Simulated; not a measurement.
DFT, LDA, plane waves, its soft PAW files of 3 December: Li7Br3O2, long cell, atoms displaced (from the phase in space group 139, mp-28592) (Li14O4Br6), 24 atoms. Basis and mesh were picked for this test and aren't claimed converged.

```json
{
  "cell": "11.23, 11.23, 22.47 Å; 159.6, 159.6, 29°",
  "distance_to_the_nearest_atom": "1.88 to 2.78 Å",
  "task": "single point",
  "k mesh": "4×4×4",
  "hamiltonian.xc": "lda",
  "kind_of_files": "paw",
  "scf.occupations.method": "fermi_dirac",
  "scf.occupations.width": "0.05 eV",
  "output.forces": "true",
  "binding of workers (--pin)": "off",
  "k-point pools (--kpoint-pools)": "1",
  "memory maximum (--max-ram)": "8GiB",
  "accuracy": "medium (default)",
  "basis.precision": "auto (default)",
  "basis.xc_grid": "1 (default)",
  "scf.eigensolver.kind": "auto (default)",
  "scf.convergence.dr2_threshold": "3.45004e-07 (default)",
  "scf.lower_state_search": "light (default)",
  "k-points after symmetry": "36",
  "bands_at_the_start": "78",
  "electrons": "108",
  "plane waves at Γ": "6719",
  "cutoff (eV)": "420",
  "FFT grid": "40×80×40",
  "symmetry_operations": "1"
}
```

Settings of this run: scf.mixing.algorithm = anderson, scf.mixing.preconditioner = auto, scf.mixing.ndim = 1, scf.algorithm = auto; 4 threads.

| iteration | dr2 (eV) | Hψ |
|---|---|---|
| 1 | 2.15e1 | 14133 |
| 2 | 3.66e0 | 5171 |
| 3 | 1.32e0 | 4584 |
| 4 | 4.68e-1 | 2678 |
| 5 | 1.93e-1 | 3463 |
| 6 | 7.69e-2 | 2196 |
| 7 | 3.25e-2 | 2168 |
| 8 | 1.34e-2 | 2168 |
| 9 | 5.68e-3 | 2168 |
| 10 | 2.38e-3 | 2168 |
| 11 | 1.02e-3 | 2319 |
| 12 | 4.30e-4 | 2222 |
| 13 | 1.85e-4 | 2222 |
| 14 | 7.89e-5 | 2724 |
| 15 | 3.39e-5 | 2168 |
| 16 | 1.46e-5 | 2200 |
| 17 | 6.30e-6 | 2168 |
| 18 | 2.72e-6 | 2168 |
| 19 | 1.18e-6 | 2168 |
| 20 | 5.09e-7 | 2168 |
| 21 | 2.21e-7 | 6324 |

It converged after 21 SCF iterations.

### Question
The cycle is slow. Which setting should be changed?

### Answer
One answer among several that fit: scf.mixing.ndim = not set (10 SCF iterations) or scf.mixing.ndim = 16 (10 SCF iterations) or scf.mixing.ndim = 4 (11 SCF iterations), all else kept. In that run the program took: scf.eigensolver.kind band_cg, --slots 4. The first change moves the result by: energy under 0.001 meV/atom, forces (largest component) 0.045 meV/Å. Counts are of single runs.

Keys are those of the program.
